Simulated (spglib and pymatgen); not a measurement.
## Mn3FeP4 in Pm

```cif
data_FeMn3P4
_chemical_formula_sum 'Mn3 Fe1 P4'
_space_group_name_H-M_alt 'Pm'
_space_group_IT_number 6
_space_group_name_Hall 'P -2y'
_cell_length_a 5.19819
_cell_length_b 3.19709
_cell_length_c 5.85146
_cell_angle_alpha 90.000
_cell_angle_beta 90.130
_cell_angle_gamma 90.000
loop_
_atom_site_label
_atom_site_type_symbol
_atom_site_symmetry_multiplicity
_atom_site_Wyckoff_symbol
_atom_site_fract_x
_atom_site_fract_y
_atom_site_fract_z
_atom_site_occupancy
Mn1 Mn 1 b 0.00660 0.50000 0.80560 1
Mn2 Mn 1 a 0.49730 0.00000 0.29630 1
Mn3 Mn 1 a 0.99840 0.00000 0.20620 1
Fe1 Fe 1 b 0.50550 0.50000 0.69280 1
P1 P 1 b 0.69020 0.50000 0.06440 1
P2 P 1 b 0.18950 0.50000 0.43680 1
P3 P 1 a 0.30470 0.00000 0.91890 1
P4 P 1 a 0.80780 0.00000 0.57900 1
```

Task: Do the factor-group analysis of the Γ-point phonons.

Result: Point group m, 8 atoms in the primitive cell, 24 modes. Γ = 16A' + 8A''. Acoustic: 2A' + A''. IR active: 14A' + 7A''. Raman active: 14A' + 7A''. Silent: none. (Labels as in phonopy's character tables, standard setting.)

Structure: Materials Project mp-1221749, relaxed with DFT. By spglib and pymatgen, symprec 0.01 Å.
